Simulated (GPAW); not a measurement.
# 1T-ZnBrI monolayer in an electric field, part 2 of 2

Aim: the dipole that a field along the normal induces in 1T-ZnBrI monolayer.

GPAW 26.7.0; GPAW, PAW setups; layer in a repeated cell with vacuum, relaxation of atoms and in-plane cell (the session's first sound run).

So far, upper work function (eV): step 3 (plane waves, PBE) 5.13.

## (6) Field on

run.py reads:

```python
import json
import numpy as np
from ase import Atoms
from gpaw import GPAW, PW
from gpaw.external import ConstantElectricField

slab = Atoms(
    ['I', 'Zn', 'Br'],
    positions=[
        [1.98229, 1.14447, 9.00000],
        [-0.00000, -0.00000, 10.65770],
        [-0.00000, 2.28896, 12.09522]],
    cell=[[3.96459, -0.0, 0.0], [-1.98229, 3.43343, 0.0], [0.0, 0.0, 21.0952]],
    pbc=[True, True, False])

slab.calc = GPAW(mode=PW(400), xc='PBE', kpts={'size': (9, 9, 1), 'gamma': True},
                 occupations={'name': 'fermi-dirac', 'width': 0.05}, nbands='160%',
                 convergence={'density': 1e-05}, maxiter=200,
                 poissonsolver={'dipolelayer': 'xy'},
                 external=ConstantElectricField(-0.05, [0, 0, 1]),
                 symmetry={'tolerance': 1e-3}, txt='slab.txt')
result = {}
energy = slab.get_potential_energy()
fermi = slab.calc.get_fermi_level()
v = slab.calc.get_electrostatic_potential().mean((0, 1)) - fermi
n = slab.calc.get_pseudo_density().mean((0, 1))
L = slab.cell[2, 2]
z = np.arange(len(v)) * L / len(v)
low, high = slab.positions[:, 2].min(), slab.positions[:, 2].max()
below, above = np.interp([low - 6.8, high + 6.8], z, v)
slopes = [np.interp(x, z, np.gradient(v, z)) for x in (low - 6.8, high + 6.8)]
eps = np.array([[slab.calc.get_eigenvalues(k, s) for k in range(len(slab.calc.get_ibz_k_points()))]
                for s in range(slab.calc.get_number_of_spins())]) - fermi
top, bottom = eps[eps < 0].max(), eps[eps > 0].min()
dipole = slab.get_dipole_moment()[2]
print(f'energy {energy:.4f} eV, Fermi level {fermi:.4f} eV, dipole {dipole:.5f} e A')
print(f'potential 6.8 A off the faces, from the Fermi level: lower {below:.4f} eV, upper {above:.4f} eV')
print(f'slope of the potential there: lower {slopes[0]:.5f}, upper {slopes[1]:.5f} eV/A')
print(f'nearest levels on the mesh: {top:.4f} and {bottom:.4f} eV')
print('magnetic moment', round(slab.get_magnetic_moment(), 3))
result.update(energy=energy, fermi=fermi, dipole=dipole, below=below, above=above, slopes=slopes, edges=[top, bottom],
              z=z.tolist(), v=v.tolist(), n=n.tolist(), positions=slab.positions.tolist(),
              forces=slab.get_forces(apply_constraint=False).tolist(), moments=slab.get_magnetic_moments().tolist())
json.dump(result, open('result.json', 'w'))
```

The run is started by

```console
$ OMP_NUM_THREADS=1 OPENBLAS_NUM_THREADS=1 python run.py
```

The job ended after 63 s (1 thread of Arm Neoverse V1, shared host; peak memory 0.32 GiB).

The electrostatic potential energy of an electron (without an applied field's), less the Fermi level, planar mean by z:

z (Å), electrostatic potential energy of an electron (without an applied field's), less the Fermi level, planar mean (eV) and a bar from the least value:
```
        0        4.9 ##############################
        1        4.6 #############################
        2        4.6 #############################
        3        4.6 #############################
        4        4.6 #############################
        5        4.6 #############################
        6        4.6 #############################
        7        4.5 #############################
        8        1.6 #########################
        9      -16.5 
       10       -2.5 ###################
       11       -4.4 #################
       12      -10.8 ########
       13        2.8 ###########################
       14        5.1 ##############################
       15        5.2 ##############################
       16        5.2 ##############################
       17        5.2 ##############################
       18        5.2 ##############################
       19        5.2 ##############################
       20        5.2 ##############################
```

## (7) In a field

Edit run.py of step 6 so:

```diff
@@ -19,3 +19,3 @@
                  poissonsolver={'dipolelayer': 'xy'},
-                 external=ConstantElectricField(-0.05, [0, 0, 1]),
+                 external=ConstantElectricField(0.05, [0, 0, 1]),
                  symmetry={'tolerance': 1e-3}, txt='slab.txt')
```

Run time: 64 s. Hardware: 1 thread; peak memory 0.32 GiB.

## (8) Field on

Edit run.py of step 7 so:

```diff
@@ -19,3 +19,3 @@
                  poissonsolver={'dipolelayer': 'xy'},
-                 external=ConstantElectricField(0.05, [0, 0, 1]),
+                 external=ConstantElectricField(0.1, [0, 0, 1]),
                  symmetry={'tolerance': 1e-3}, txt='slab.txt')
```

Elapsed: 63 s, on 1 thread; peak memory 0.32 GiB.

Table of electrostatic potential energy of an electron (without an applied field's), less the Fermi level, planar mean by z:

```
z (Å)  electrostatic potential energy of an electron (without an applied field's), less the Fermi level, planar mean (eV)
  0.0                                                                                                                4.94
  0.5                                                                                                                5.00
  1.0                                                                                                                5.00
  1.5                                                                                                                5.00
  2.0                                                                                                                5.00
  2.5                                                                                                                5.00
  3.0                                                                                                                5.00
  3.5                                                                                                                5.00
  4.0                                                                                                                5.00
  4.5                                                                                                                5.00
  5.0                                                                                                                5.00
  5.5                                                                                                                4.99
  6.0                                                                                                                4.99
  6.5                                                                                                                4.96
  7.0                                                                                                                4.83
  7.5                                                                                                                4.28
  8.0                                                                                                                1.93
  8.5                                                                                                               -6.34
  9.0                                                                                                               -16.3
  9.5                                                                                                               -7.55
 10.0                                                                                                               -2.39
 10.5                                                                                                               -5.83
 11.0                                                                                                               -4.48
 11.5                                                                                                               -3.88
 12.0                                                                                                               -11.0
 12.5                                                                                                               -4.90
 13.0                                                                                                                2.50
 13.5                                                                                                                4.39
 14.0                                                                                                                4.78
 14.5                                                                                                                4.86
 15.0                                                                                                                4.88
 15.5                                                                                                                4.88
 16.0                                                                                                                4.88
 16.5                                                                                                                4.88
 17.0                                                                                                                4.88
 17.5                                                                                                                4.88
 18.0                                                                                                                4.88
 18.5                                                                                                                4.88
 19.0                                                                                                                4.88
 19.5                                                                                                                4.88
 20.0                                                                                                                4.88
 20.5                                                                                                                4.88
```

The dipole is now 0.00872 e Å, against -0.028 in the run without a field.

## (9) Field on

Edit run.py of step 8 so:

```diff
@@ -19,3 +19,3 @@
                  poissonsolver={'dipolelayer': 'xy'},
-                 external=ConstantElectricField(0.1, [0, 0, 1]),
+                 external=ConstantElectricField(0.2, [0, 0, 1]),
                  symmetry={'tolerance': 1e-3}, txt='slab.txt')
```

It took 63 s on 1 thread; peak memory 0.32 GiB.

Electrostatic potential energy of an electron (without an applied field's), less the Fermi level, planar mean against z:

z (Å), electrostatic potential energy of an electron (without an applied field's), less the Fermi level, planar mean (eV) and a bar from the least value:
```
      0.0        5.0 ##############################
      0.5        5.3 ##############################
      1.0        5.3 ##############################
      1.5        5.3 ##############################
      2.0        5.3 ##############################
      2.5        5.3 ##############################
      3.0        5.3 ##############################
      3.5        5.3 ##############################
      4.0        5.3 ##############################
      4.5        5.3 ##############################
      5.0        5.3 ##############################
      5.5        5.3 ##############################
      6.0        5.3 ##############################
      6.5        5.2 ##############################
      7.0        5.1 ##############################
      7.5        4.5 #############################
      8.0        2.2 ##########################
      8.5       -6.1 ##############
      9.0      -16.2 
      9.5       -7.4 ############
     10.0       -2.3 ###################
     10.5       -5.8 ##############
     11.0       -4.5 ################
     11.5       -3.9 #################
     12.0      -11.1 #######
     12.5       -5.0 ################
     13.0        2.3 ##########################
     13.5        4.2 ############################
     14.0        4.6 #############################
     14.5        4.6 #############################
     15.0        4.7 #############################
     15.5        4.7 #############################
     16.0        4.7 #############################
     16.5        4.7 #############################
     17.0        4.7 #############################
     17.5        4.7 #############################
     18.0        4.7 #############################
     18.5        4.7 #############################
     19.0        4.7 #############################
     19.5        4.7 #############################
     20.0        4.7 #############################
     20.5        4.7 #############################
```

The dipole is now 0.0460 e Å, against -0.028 in the run without a field.

## (10) Field on

Edit run.py of step 9 so:

```diff
@@ -19,3 +19,3 @@
                  poissonsolver={'dipolelayer': 'xy'},
-                 external=ConstantElectricField(0.2, [0, 0, 1]),
+                 external=ConstantElectricField(0.3, [0, 0, 1]),
                  symmetry={'tolerance': 1e-3}, txt='slab.txt')
```

Wall time 63 s (1 thread); peak memory 0.32 GiB.

Electrostatic potential energy of an electron (without an applied field's), less the Fermi level, planar mean against z:

z (Å), electrostatic potential energy of an electron (without an applied field's), less the Fermi level, planar mean (eV) and a bar from the least value:
```
        0        5.0 #############################
        1        5.6 ##############################
        2        5.6 ##############################
        3        5.6 ##############################
        4        5.6 ##############################
        5        5.6 ##############################
        6        5.5 ##############################
        7        5.4 ##############################
        8        2.4 ##########################
        9      -16.0 
       10       -2.3 ###################
       11       -4.5 ################
       12      -11.2 #######
       13        2.1 #########################
       14        4.4 ############################
       15        4.4 ############################
       16        4.4 ############################
       17        4.4 ############################
       18        4.4 ############################
       19        4.4 ############################
       20        4.4 ############################
```

The dipole is now 0.0833 e Å, against -0.028 in the run without a field.

## (11) The series

The members are put on one axis.

This step: induced dipole against applied field (GPAW 26.7.0).

The dipole along the normal by field:

```
field (V/Å)  dipole along the normal (e·Å)
     -0.200                         -0.103
     -0.100                        -0.0657
     -0.050                        -0.0471
      0.000                        -0.0283
      0.050                       -0.00989
      0.100                        0.00872
      0.200                         0.0460
      0.300                         0.0833
```

## (12) Results

```json
{"work function, upper and lower face (Fermi level placed in the gap by the smearing)": "5.134 and 4.755 eV", "ionisation energy from the upper face (highest filled level on the mesh)": "6.34 eV", "electron affinity from the upper face (lowest empty Kohn-Sham level on the mesh)": "4.07 eV", "dipole along the normal": "-0.0283 e Å", "induced dipole per field": "0.372 e Å per V/Å", "out-of-plane polarisability per area, α/(ε0 A)": "4.95 Å"}
```

The field induces 0.372 e Å per V/Å, a polarisable thickness α/(ε0 A) of 4.95 Å beside 3.10 Å between the outermost nuclei. A perfect conductor would give the distance between its two image planes; a dielectric of thickness t gives t(1 - 1/ε). The two faces differ by 0.38 eV, the step that the slab's dipole makes (e p/(ε0 A) gives 0.38 eV), so the dipole layer is needed. The levels nearest the Fermi level on the mesh lie 2.26 eV apart, so the slab is gapped there: the smearing puts the Fermi level inside the gap, and from either face the ionisation energy is the work function plus 1.2 eV. Both are Kohn-Sham levels on the mesh, and semilocal gaps are too small, so the affinity tends to come out too large and the ionisation energy too small. The induced dipole is linear in the field over this range. The starting lattice was a guess from atomic radii; the relaxation moved it by 7 %. With elements this heavy, spin-orbit coupling can move band edges by tenths of an eV. The relaxation of atoms and cell ran in a fully periodic cell without the dipole layer, so the atoms of this polar layer felt a small spurious field. The layer's cell and atoms come from the relaxation; spin-orbit coupling and temperature are left out.

[Logs are printed without paths, hosts, clocks, repeated set-up lines and the standing remarks that a program may print on its own settings, such as how far it seeks lower states.]

[Hosts, paths, dates, database ids (printed as entryN), source tags and the programs' standing remarks are cut or masked in the printed files.]
